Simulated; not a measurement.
## Preparing Li4VO4F (Cc) as a host crystal

Before any defect goes in: Li4VO4F (Cc) at rest, and how it screens a charge.

Main program and level: unnamed code; plane-wave PAW DFT, PBEsol; relaxation of the host's cell and atoms; PAW set soft_1, in the first sound run; inputs show where later runs differ.

## Step 1: Starting point

It takes space group Cc (No. 9, monoclinic). Conventional cell: a = 6.048 Å, b = 8.614 Å, c = 8.971 Å, α = 90.00°, β = 90.70°, γ = 90.00°. Nearest to Li lie 1 F at 1.92 Å and 3 O at 2.00 to 2.06 Å. Nearest to Li lie 1 F at 1.89 Å and 3 O at 1.97 to 2.06 Å. Li has 1 F at 1.91 Å and 3 O at 1.96 to 2.09 Å nearest. Nearest to Li lie 1 F at 1.89 Å and 3 O at 1.95 to 2.03 Å. Nearest to V lie 4 O at 1.74 to 1.75 Å. Nearest to O lie 1 V at 1.75 Å and 3 Li at 1.95 to 2.06 Å. Farther neighbours and most contacts between anions are not listed.

## Step 2: Host cell relaxation

Cell and atoms are relaxed together, until forces and stress fall under their thresholds.

File cell/input.yaml:

```yaml
crystal:
  lattice:
    - [3.023832, -4.306906, 0.0]
    - [3.023832, 4.306906, 0.0]
    - [-0.110082, 0.0, 8.970413]
  atoms:
    - { symbol: Li, position: [0.362419, 0.123854, 0.421691] }
    - { symbol: Li, position: [0.25458, 0.886779, 0.748524] }
    - { symbol: Li, position: [0.531964, 0.155546, 0.041804] }
    - { symbol: Li, position: [0.155546, 0.531964, 0.541804] }
    - { symbol: Li, position: [0.123854, 0.362419, 0.921691] }
    - { symbol: Li, position: [0.943226, 0.741624, 0.035473] }
    - { symbol: Li, position: [0.886779, 0.25458, 0.248524] }
    - { symbol: Li, position: [0.741624, 0.943226, 0.535473] }
    - { symbol: V, position: [0.461312, 0.64147, 0.227675] }
    - { symbol: V, position: [0.64147, 0.461312, 0.727675] }
    - { symbol: O, position: [0.901242, 0.700614, 0.631826] }
    - { symbol: O, position: [0.766108, 0.415846, 0.902289] }
    - { symbol: O, position: [0.560111, 0.358008, 0.246153] }
    - { symbol: O, position: [0.536855, 0.157207, 0.628393] }
    - { symbol: O, position: [0.415846, 0.766108, 0.402289] }
    - { symbol: O, position: [0.358008, 0.560111, 0.746153] }
    - { symbol: O, position: [0.700614, 0.901242, 0.131826] }
    - { symbol: O, position: [0.157207, 0.536855, 0.128393] }
    - { symbol: F, position: [0.197741, 0.030345, 0.934453] }
    - { symbol: F, position: [0.030345, 0.197741, 0.434453] }
basis:
  ecutwfc: 420
  xc_grid: 2
hamiltonian:
  xc: pbesol
  pseudopotentials: { kind: paw, paw: { folder: soft_1 }, xc_functional: pbe }
kpoints:
  mp_grid: { grid: [6, 6, 3] }
scf:
  occupations: { method: fixed }
  max_iter: 100
relax:
  f_tol: 0.005
  max_steps: 60
  cell: {}
output:
  forces: true
  stress: true
checkpoint:
  write: "../cell.run"
  compress: false
  write_wavefunctions: false
  write_every: 100000
```

Launch:

```sh
$ dft run input.yaml --threads 8 --pin off --max-ram 15073MiB --backend cpu --events-out ev --progress --plain --runs-dir out
```

Numbers of over 12 decimals in the logs are rounded to 6 here.

What it wrote:

```text
[... repeated set-up lines and file paths are left out, and long positions are rounded to six places ...]
Engine: dft, aarch64-unknown-linux-gnu
Pseudopotentials: kind: paw
Pseudopotential: Li, paw, valence charge 3, recommended cutoff 420 eV (normal), soft_1/Li.paw
Pseudopotential: V, paw, valence charge 13, recommended cutoff 420 eV (normal), soft_1/V.paw
Pseudopotential: O, paw, valence charge 6, recommended cutoff 420 eV (normal), soft_1/O.paw
Pseudopotential: F, paw, valence charge 7, recommended cutoff 420 eV (normal), soft_1/F.paw
Functional definition: PBEsol
  exchange = pbesol_x
  correlation = pbesol_c
Crystal: 20 atoms, lattice volume = 233.650 Å³
Basis set: ecut = 420 eV, 4553 PW (Γ), exchange–correlation on 72×72×120 points (8 copies of the dense FFT grid, shifted against one another)
Bands: 76, of which v1, the nominal top of the filled ones, is band 56 counted from 1 (55 counted from 0)
Symmetry: 2 space group operations
Space group: Cc (ITA 9), of the structure as read, at distance tolerance 6.2e-5 Å
k-points: 34 of 108 (time reversal used)
Non-local potential: Li, projectors of the file, l = 0: 3, l = 1: 2, l = 2: 1
Non-local potential: V, projectors of the file, l = 0: 3, l = 1: 2, l = 2: 3, l = 3: 1
Non-local potential: O, projectors of the file, l = 0: 2, l = 1: 2, l = 2: 1
Non-local potential: F, projectors of the file, l = 0: 2, l = 1: 2, l = 2: 1
PAW form: soft (Blöchl's): semilocal exchange-correlation on the pseudo side does not see the compensation charge
PAW frozen core: V, regenerated for the run's functional, and the local potential with it (the file was generated under x = pbe(κ = 0.804, μ = 0.219515), c = pbe(β = 0.066725))
PAW frozen core: O, regenerated for the run's functional, and the local potential with it (the file was generated under x = pbe(κ = 0.804, μ = 0.219515), c = pbe(β = 0.066725))
PAW frozen core: F, regenerated for the run's functional, and the local potential with it (the file was generated under x = pbe(κ = 0.804, μ = 0.219515), c = pbe(β = 0.066725))
PAW one-centre angular grid: Li, 110 points (default); XC on 64 Gauss nodes
PAW one-centre angular grid: V, 590 points (default); XC on 64 Gauss nodes
PAW one-centre angular grid: O, 110 points (default); XC on 64 Gauss nodes
PAW one-centre angular grid: F, 110 points (default); XC on 64 Gauss nodes
Initial density: superposition of atomic densities (chi_scale 0.1, normalization cell, long waves kept (reshape's long-wave potential 0.10 eV rms))
Initial wavefunctions: pseudopotential atomic-orbital guess
Functional: x = pbesol(κ = 0.804, μ = 0.123457), c = pbesol(β = 0.046)
SCF iter   1: F=—  HF=-13522.080434 eV  |F-HF|=—  |Δ(HF+E_count)|=         —  Δρ=3.97e-1  dr2=5.53e2  ethr=3.10e-3  ⟨swp⟩=4.0  Hψ=7326  notcnv=0  defer=544
preconditioner: auto → Resta (q_TF=auto, 2.414 Å⁻¹)  ε∞=4.5  [insulator: Δε(μ)=0.001 eV  Ē_g=11.626 eV  n_scr=42 (ndim 8)  ℏωp=21.7 eV  f_vac=0.000  ε∞_Penn≈4.5]
SCF iter   2: F=—  HF=-13581.209110 eV  |F-HF|=—  |Δ(HF+E_count)|=    5.91e1  Δρ=3.25e-1  dr2=2.17e2  ethr=3.10e-3  ⟨swp⟩=5.0  Hψ=6707  notcnv=0  defer=566
SCF iter   3: F=—  HF=-13522.574556 eV  |F-HF|=—  |Δ(HF+E_count)|=    5.86e1  Δρ=1.63e-1  dr2=6.24e1  ethr=3.10e-3  ⟨swp⟩=5.1  Hψ=7573  notcnv=0  defer=300
automatic band count: iteration 3 solves 67 bands in place of 76: the levels show a gap, and the empty bands left out lie too high to hold charge; the band table lists the bands solved (type scf.n_extra_bands for more)
SCF iter   4: F=—  HF=-13506.976053 eV  |F-HF|=—  |Δ(HF+E_count)|=    1.56e1  Δρ=5.38e-2  dr2=8.53e0  ethr=3.10e-3  ⟨swp⟩=6.9  Hψ=11428  notcnv=0  defer=264
SCF iter   5: F=—  HF=-13507.537160 eV  |F-HF|=—  |Δ(HF+E_count)|=   5.61e-1  Δρ=6.01e-2  dr2=1.13e1  ethr=3.10e-3  ⟨swp⟩=4.2  Hψ=5800  notcnv=0  defer=236
SCF iter   6: F=—  HF=-13506.391956 eV  |F-HF|=—  |Δ(HF+E_count)|=    1.15e0  Δρ=3.65e-2  dr2=4.64e0  ethr=3.10e-3  ⟨swp⟩=2.2  Hψ=3247  notcnv=0  defer=233
SCF iter   7: F=—  HF=-13505.884379 eV  |F-HF|=—  |Δ(HF+E_count)|=   5.08e-1  Δρ=2.37e-2  dr2=1.91e0  ethr=3.10e-3  ⟨swp⟩=2.1  Hψ=2546  notcnv=0  defer=241
SCF iter   8: F=—  HF=-13505.581653 eV  |F-HF|=—  |Δ(HF+E_count)|=   3.03e-1  Δρ=5.47e-3  dr2=1.17e-1  ethr=1.71e-3  ⟨swp⟩=2.1  Hψ=3374  notcnv=0  defer=245
SCF iter   9: F=—  HF=-13505.557651 eV  |F-HF|=—  |Δ(HF+E_count)|=   2.40e-2  Δρ=3.19e-3  dr2=3.64e-2  ethr=1.04e-4  ⟨swp⟩=2.9  Hψ=3376  notcnv=0  defer=306
SCF iter  10: F=—  HF=-13505.543748 eV  |F-HF|=—  |Δ(HF+E_count)|=   1.39e-2  Δρ=9.58e-4  dr2=2.80e-3  ethr=3.25e-5  ⟨swp⟩=2.4  Hψ=3734  notcnv=0  defer=306
SCF iter  11: F=—  HF=-13505.544150 eV  |F-HF|=—  |Δ(HF+E_count)|=   4.02e-4  Δρ=2.50e-4  dr2=1.95e-4  ethr=2.50e-6  ⟨swp⟩=2.0  Hψ=3415  notcnv=0  defer=306
SCF iter  12: F=—  HF=-13505.544459 eV  |F-HF|=—  |Δ(HF+E_count)|=   3.09e-4  Δρ=1.32e-4  dr2=3.71e-5  ethr=1.74e-7  ⟨swp⟩=2.0  Hψ=3499  notcnv=0  defer=305
SCF iter  13: F=—  HF=-13505.544420 eV  |F-HF|=—  |Δ(HF+E_count)|=   3.87e-5  Δρ=1.39e-4  dr2=4.18e-5  ethr=3.31e-8  ⟨swp⟩=2.0  Hψ=3599  notcnv=0  defer=281
SCF iter  14: F=—  HF=-13505.544418 eV  |F-HF|=—  |Δ(HF+E_count)|=   2.90e-6  Δρ=3.50e-5  dr2=3.63e-6  ethr=3.31e-8  ⟨swp⟩=2.1  Hψ=3273  notcnv=0  defer=279
SCF iter  15: F=—  HF=-13505.544418 eV  |F-HF|=—  |Δ(HF+E_count)|=   7.20e-7  Δρ=1.13e-5  dr2=2.46e-7  ethr=3.24e-9  ⟨swp⟩=2.0  Hψ=2989  notcnv=0  defer=279
SCF iter  16: F=—  HF=-13505.544418 eV  |F-HF|=—  |Δ(HF+E_count)|=   6.57e-8  Δρ=8.11e-6  dr2=1.58e-7  ethr=8.93e-11  ⟨swp⟩=4.1  Hψ=7252  notcnv=0
SCF iter  17: F=-13505.544418 eV  HF=-13505.544418 eV  |F-HF|=5.76e-9  |Δ(HF+E_count)|=   1.63e-8  Δρ=2.29e-6  dr2=1.32e-8  ethr=8.93e-11  ⟨swp⟩=2.6  Hψ=7138  notcnv=0
SCF 1 converged in 17 iterations: F = -13505.544418 eV  dr2 = 1.32e-8
  greatest PAW one-centre occupation: 1.000 electrons in one spin orbital (limit 2), on the V atom at site 9 (counted from 0), in its partial waves of l = 0
relax step   1: F+E_penalty+E_count = -13505.54441829 eV  Δ(F+E_penalty+E_count) = +0.000e0 eV  max|allowed force component| = 8.478e-1 eV/Å  Δτ_max = 0.0000 Å  P = -5.420 GPa  Ω = 233.650 Å³  (17 SCF iters, dr2 threshold 1.00e-7 eV, accepted)
[... the SCF cycles and remarks between the steps are left out from here to the last step ...]
relax step   2: F+E_penalty+E_count = -13505.73498125 eV  Δ(F+E_penalty+E_count) = -1.906e-1 eV  max|allowed force component| = 2.980e-1 eV/Å  Δτ_max = 0.0167 Å  P = -2.575 GPa  Ω = 227.983 Å³  energy of the carried Pulay correction = +1.272e-2 eV  (8 SCF iters, dr2 threshold 2.00e-6 eV, accepted)
relax step   3: F+E_penalty+E_count = -13505.79976680 eV  Δ(F+E_penalty+E_count) = -6.479e-2 eV  max|allowed force component| = 8.640e-2 eV/Å  Δτ_max = 0.0203 Å  P = +0.173 GPa  Ω = 221.382 Å³  energy of the carried Pulay correction = +2.794e-2 eV  (8 SCF iters, dr2 threshold 2.00e-6 eV, accepted)
relax step   4: F+E_penalty+E_count = -13505.80076252 eV  Δ(F+E_penalty+E_count) = -9.957e-4 eV  max|allowed force component| = 2.284e-2 eV/Å  Δτ_max = 0.0045 Å  P = +0.021 GPa  Ω = 221.402 Å³  energy of the carried Pulay correction = +2.789e-2 eV  (6 SCF iters, dr2 threshold 4.67e-7 eV, accepted)
relax step   5: F+E_penalty+E_count = -13505.80106783 eV  Δ(F+E_penalty+E_count) = -3.053e-4 eV  max|allowed force component| = 1.370e-2 eV/Å  Δτ_max = 0.0066 Å  P = -0.001 GPa  Ω = 221.383 Å³  energy of the carried Pulay correction = +2.794e-2 eV  (8 SCF iters, dr2 threshold 3.26e-8 eV, accepted)
relax step   6: F+E_penalty+E_count = -13505.80118261 eV  Δ(F+E_penalty+E_count) = -1.148e-4 eV  max|allowed force component| = 2.771e-3 eV/Å  Δτ_max = 0.0020 Å  P = +0.001 GPa  Ω = 221.356 Å³  energy of the carried Pulay correction = +2.800e-2 eV  (7 SCF iters, dr2 threshold 1.17e-8 eV, accepted)
relax step   7: F+E_penalty+E_count = -13505.78028193 eV  Δ(F+E_penalty+E_count) = +2.090e-2 eV  max|allowed force component| = 2.713e-3 eV/Å  Δτ_max = 0.0000 Å  P = -0.172 GPa  Ω = 221.356 Å³  stress off target by 1.87e-1 GPa  SCF on the basis re-selected at this cell (its energy is not comparable with the rows above)  (7 SCF iters)
relax step   8: F+E_penalty+E_count = -13505.78205564 eV  Δ(F+E_penalty+E_count) = -1.774e-3 eV  max|allowed force component| = 3.513e-3 eV/Å  Δτ_max = 0.0023 Å  P = +0.001 GPa  Ω = 220.746 Å³  energy of the carried Pulay correction = +1.433e-3 eV  (7 SCF iters, dr2 threshold 8.77e-8 eV, accepted)
iter 1 solved again at ethr=7.59e-8 eV; its pass at ethr=3.10e-3 eV (dr2=8.50e-5 eV) is discarded
SCF iter   1: F=—  HF=-13505.780729 eV  |F-HF|=—  |Δ(HF+E_count)|=         —  Δρ=2.12e-5  dr2=2.12e-7  ethr=7.59e-8  ⟨swp⟩=3.0  Hψ=12732  notcnv=0  defer=568
SCF iter   2: F=—  HF=-13505.780665 eV  |F-HF|=—  |Δ(HF+E_count)|=   6.41e-5  Δρ=9.84e-6  dr2=1.06e-7  ethr=1.89e-10  ⟨swp⟩=2.0  Hψ=3808  notcnv=0  defer=544
SCF iter   3: F=—  HF=-13505.780665 eV  |F-HF|=—  |Δ(HF+E_count)|=   5.19e-8  Δρ=6.86e-6  dr2=8.02e-8  ethr=9.47e-11  ⟨swp⟩=2.0  Hψ=2874  notcnv=0  defer=544
SCF iter   4: F=—  HF=-13505.780665 eV  |F-HF|=—  |Δ(HF+E_count)|=   1.21e-8  Δρ=2.66e-6  dr2=1.20e-8  ethr=7.16e-11  ⟨swp⟩=2.0  Hψ=2818  notcnv=0  defer=544
SCF iter   5: F=—  HF=-13505.780665 eV  |F-HF|=—  |Δ(HF+E_count)|=   1.03e-8  Δρ=6.01e-7  dr2=1.94e-9  ethr=1.08e-11  ⟨swp⟩=2.0  Hψ=2989  notcnv=0  defer=544
SCF iter   6: F=—  HF=-13505.780665 eV  |F-HF|=—  |Δ(HF+E_count)|=   3.30e-9  Δρ=6.72e-7  dr2=1.12e-9  ethr=1.73e-12  ⟨swp⟩=2.0  Hψ=3094  notcnv=0  defer=544
SCF iter   7: F=-13505.780665 eV  HF=-13505.780665 eV  |F-HF|=7.28e-12  |Δ(HF+E_count)|=  6.97e-10  Δρ=1.91e-7  dr2=8.37e-11  ethr=1.00e-12  ⟨swp⟩=2.0  Hψ=7724  notcnv=0
SCF 9 converged in 7 iterations: F = -13505.780665 eV  dr2 = 8.37e-11
relax step   9: F+E_penalty+E_count = -13505.78066509 eV  Δ(F+E_penalty+E_count) = +1.391e-3 eV  max|allowed force component| = 3.506e-3 eV/Å  Δτ_max = 0.0000 Å  P = -0.006 GPa  Ω = 220.746 Å³  stress off target by 1.43e-2 GPa  SCF on the basis re-selected at this cell (its energy is not comparable with the rows above)  (7 SCF iters)
basis re-selected at this cell: Δ(F+E_penalty+E_count) = +1.391e-3 eV, ΔP = -0.007 GPa vs the last step (what re-selecting the basis moved, of the pressure what is left beyond the Pulay correction that the steps carried, after the strain that the cell walked [...]
SCF converged after 7 iterations
Free energy (F): -13505.780665 eV
Harris-Foulkes:  -13505.780665 eV  (|F-HF|=7.28e-12)
Internal energy: -13505.780665 eV  (E = F + TS)
E sigma→0 (E₀):  -13505.780665 eV
Fermi energy:    2.100367 eV
--- Per-component energies (eV) ---
  E_band       = -1562.490572
  E_kinetic    = 2466.837678
  E_local      = -9571.757523  (includes V_loc(G=0)·N_el)
  E_nonlocal   = 602.102871
  E_hartree    = 3645.103042
  E_xc         = -1020.098858
  E_vxc        = -1307.936151  (∫ρ·V_xc dr)
  E_paw        = -4027.323321  (= ΣΔE_a)
  E_vpaw       = -1041.955454  (= ΣTr[D̂ρ^β])
  E_aug_tail   = 0.011994  (compensation charges beyond the density's cutoff)
  E_ewald      = -5601.323094
  E_core_change = 0.666547  (= ΣΔE_core)
  E_smearing   = -0.000000  (= −TS)
  E_closure    = -0.000000  (closes the sum)
  Σ components = -13505.780665   (vs F -13505.780665, Δ=0.00e0)
--- Forces (eV/Å), atoms counted from 1 ---
  atom   1  Li    -0.00065189     0.00011016     0.00032090
  atom   2  Li     0.00063706     0.00006153     0.00054693
  atom   3  Li    -0.00029174    -0.00051513     0.00016280
  atom   4  Li    -0.00029174     0.00051513     0.00016280
  atom   5  Li    -0.00065189    -0.00011016     0.00032090
  atom   6  Li     0.00085509    -0.00030595    -0.00060805
  atom   7  Li     0.00063706    -0.00006153     0.00054693
  atom   8  Li     0.00085509     0.00030595    -0.00060805
  atom   9  V      0.00072039     0.00350589     0.00115075
  atom  10  V      0.00072039    -0.00350589     0.00115075
  atom  11  O     -0.00011115     0.00082622    -0.00049889
  atom  12  O     -0.00122334     0.00109525    -0.00044863
  atom  13  O      0.00106524    -0.00081453     0.00017876
  atom  14  O     -0.00088011     0.00060562     0.00018877
  atom  15  O     -0.00122334    -0.00109525    -0.00044863
  atom  16  O      0.00106524     0.00081453     0.00017876
  atom  17  O     -0.00011115    -0.00082622    -0.00049889
  atom  18  O     -0.00088011    -0.00060562     0.00018877
  atom  19  F     -0.00011972    -0.00051485    -0.00099385
  atom  20  F     -0.00011972     0.00051485    -0.00099385
  max |Σ_I F_I| component: 1.05e-6 eV/Å
--- Stress (GPa, compression-positive) ---
       -0.005017       0.000000       0.003058
        0.000000      -0.000446      -0.000000
        0.003004      -0.000000      -0.013339
  P = ⅓ Tr σ = -0.0063 GPa (-0.063 kbar)
--- Relaxed structure (7 steps of the walk, 7 accepted, 2 SCFs on fresh bases) ---
  F+E_penalty+E_count = -13505.78066509 eV   max|allowed force component| = 3.506e-3 eV/Å   (the final SCF, on the basis selected at the relaxed cell)
  cell:  # Å, volume = 220.7456 Å³
    - [2.967471, -4.229690, 0.011527]
    - [2.967471, 4.229690, 0.011527]
    - [-0.073836, -4.2432630430551746e-18, 8.793322]
  atoms:
    - { symbol: Li, position: [0.363042, 0.121783, 0.421768] }
    - { symbol: Li, position: [0.247591, 0.889394, 0.746737] }
    - { symbol: Li, position: [0.530220, 0.148444, 0.041980] }
    - { symbol: Li, position: [0.148444, 0.530220, 0.541980] }
    - { symbol: Li, position: [0.121783, 0.363042, 0.921768] }
    - { symbol: Li, position: [0.946678, 0.739671, 0.035248] }
    - { symbol: Li, position: [0.889394, 0.247591, 0.246737] }
    - { symbol: Li, position: [0.739671, 0.946678, 0.535248] }
    - { symbol: V, position: [0.464598, 0.638053, 0.228641] }
    - { symbol: V, position: [0.638053, 0.464598, 0.728641] }
    - { symbol: O, position: [0.898364, 0.705442, 0.632667] }
    - { symbol: O, position: [0.764009, 0.416783, 0.902728] }
    - { symbol: O, position: [0.564683, 0.355443, 0.246764] }
    - { symbol: O, position: [0.536290, 0.163017, 0.627965] }
    - { symbol: O, position: [0.416783, 0.764009, 0.402728] }
    - { symbol: O, position: [0.355443, 0.564683, 0.746764] }
    - { symbol: O, position: [0.705442, 0.898364, 0.132667] }
    - { symbol: O, position: [0.163017, 0.536290, 0.127965] }
    - { symbol: F, position: [0.199477, 0.033870, 0.933783] }
    - { symbol: F, position: [0.033870, 0.199477, 0.433783] }
```

Run time: 67 s. Hardware: 8 threads of Arm Neoverse V1, shared host; peak memory 1.2 GiB.

Relaxation path:

| step | energy less that of the first step (eV) | largest force component (eV/Å) | pressure (GPa) | volume (Å³) |
| --- | --- | --- | --- | --- |
| 1 | 0.0000 | 0.8478 | -5.42 | 233.65 |
| 2 | -0.1906 | 0.2980 | -2.58 | 227.98 |
| 3 | -0.2553 | 0.0864 | 0.17 | 221.38 |
| 4 | -0.2563 | 0.0228 | 0.02 | 221.40 |
| 5 | -0.2567 | 0.0137 | 0.00 | 221.38 |
| 6 | -0.2568 | 0.0028 | 0.00 | 221.36 |
| 7 | -0.2359 | 0.0027 | -0.17 | 221.36 |
| 8 | -0.2376 | 0.0035 | 0.00 | 220.75 |
| 9* | -0.2362 | 0.0035 | -0.01 | 220.75 |

Relaxation steps marked * repeat the geometry before them on a plane-wave basis chosen anew for their cell, so energy and pressure can jump there. The log counts 2 steps on a newly chosen plane-wave basis, not all of them marked here; energy and pressure can jump at such steps.

The run keeps the 2 symmetry operations that it works with, so distortions that break them were not tested.

| cell as run | before | after | change |
| --- | --- | --- | --- |
| a (Å) | 5.262 | 5.167 | -1.8 % |
| b (Å) | 5.262 | 5.167 | -1.8 % |
| c (Å) | 8.971 | 8.794 | -2.0 % |
| α (°) | 90.40 | 90.15 | -0.3 % |
| β (°) | 90.40 | 90.15 | -0.3 % |
| γ (°) | 109.86 | 109.89 | +0.0 % |
| volume (Å³/atom) | 11.68 | 11.04 | -5.5 % |

The atoms that moved most (Å, as changes of fractional coordinates times the final cell):

| atom | dx | dy | dz | length |
| --- | --- | --- | --- | --- |
| Li2 | -0.013 | 0.041 | -0.016 | 0.045 |
| Li7 | -0.013 | -0.041 | -0.016 | 0.045 |
| Li4 | -0.026 | 0.023 | 0.001 | 0.035 |
| Li3 | -0.026 | -0.023 | 0.001 | 0.035 |
| O11 | 0.006 | 0.033 | 0.007 | 0.034 |
| O17 | 0.006 | -0.033 | 0.007 | 0.034 |
| O18 | 0.016 | -0.027 | -0.004 | 0.031 |
| O14 | 0.016 | 0.027 | -0.004 | 0.031 |

Numbers from this step:

* pressure: -0.006267 GPa

The relaxation ends with a largest force component of 0.0035 eV/Å and a pressure of -0.01 GPa.

[end of part 1 of 3]

[Logs are printed without paths, hosts, clocks, repeated set-up lines and the standing remarks that a program may print on its own settings, such as how far it seeks lower states.]

[Hosts, paths, dates, database ids (printed as entryN), source tags and the programs' standing remarks are cut or masked in the printed files.]

[Runs of the host that timed out are not shown.]

[For some hosts the program warned that the k-mesh of the response run may be too coarse for force constants and the static dielectric constant; such warnings are not always shown.]
